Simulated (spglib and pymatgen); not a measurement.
ErZrSb: a form to analyse

```
CELL_PARAMETERS angstrom
     -2.12615     2.12615     8.24441
      2.12615    -2.12615     8.24441
      2.12615     2.12615    -8.24441
ATOMIC_POSITIONS crystal
  Er 0.67592 0.67592 0.00000
  Er 0.32408 0.32408 0.00000
  Zr 0.50000 0.00000 0.50000
  Zr 0.00000 0.50000 0.50000
  Sb 0.13488 0.13488 0.00000
  Sb 0.86512 0.86512 0.00000
```

Q: Compute the reciprocal basis b1, b2, b3 (a_i·b_j = 2π δ_ij).

A: rows in 1/Å:
```
0.0000  1.4776  0.3811
1.4776  0.0000  0.3811
1.4776  1.4776  0.0000
```

Zone volume 1.664 Å⁻³.

Q: Reduce the Γ-centred 11×11×11 Monkhorst–Pack mesh by symmetry and time reversal: how many points are left?

A: 126 of 1331.

Coordinates from mp-5848 of the Materials Project (computed, not measured). Worked out with spglib and pymatgen to 0.01 Å.
